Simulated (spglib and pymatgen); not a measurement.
# Cs2Pd3Se4 in Fmmm

```cif
data_Cs8Pd12Se16
_chemical_formula_sum 'Cs8 Pd12 Se16'
_space_group_name_H-M_alt 'Fmmm'
_space_group_IT_number 69
_space_group_name_Hall '-F 2 2'
_cell_length_a 6.56405
_cell_length_b 11.16475
_cell_length_c 14.55731
_cell_angle_alpha 90.000
_cell_angle_beta 90.000
_cell_angle_gamma 90.000
loop_
_atom_site_label
_atom_site_type_symbol
_atom_site_symmetry_multiplicity
_atom_site_Wyckoff_symbol
_atom_site_fract_x
_atom_site_fract_y
_atom_site_fract_z
_atom_site_occupancy
Cs1 Cs 8 i 0.00000 0.00000 0.34620 1
Pd1 Pd 4 a 0.00000 0.00000 0.00000 1
Pd2 Pd 8 e 0.25000 0.25000 0.00000 1
Se1 Se 16 m 0.00000 0.16779 0.11094 1
```

**Question.** Describe the stacking of atomic layers parallel to (100) and the surface mesh of an ideal cut.

**Answer.** Surface mesh 9.173 Å × 9.173 Å, angle 105.0°, area 81.26 Å². The stacking repeats (up to a lateral shift) every 3.282 Å. Layers (atoms within 0.1 Å grouped), per mesh:

```json
[
 {"layer": "1", "height (Å)": "0.00", "atoms": "Cs2 Pd Se4", "formal charge": "-4", "gap to next (Å)": "1.64"},
 {"layer": "2", "height (Å)": "1.64", "atoms": "Pd2", "formal charge": "+4", "gap to next (Å)": "1.64"}
]
```

With formal charges Cs +1, Pd +2, Se -2: every repeat unit of whole layers carries a dipole, Tasker type III (polar); the ideal cut needs charge compensation.

Structure: Materials Project mp-11694, relaxed with DFT. By spglib and pymatgen, symprec 0.01 Å.
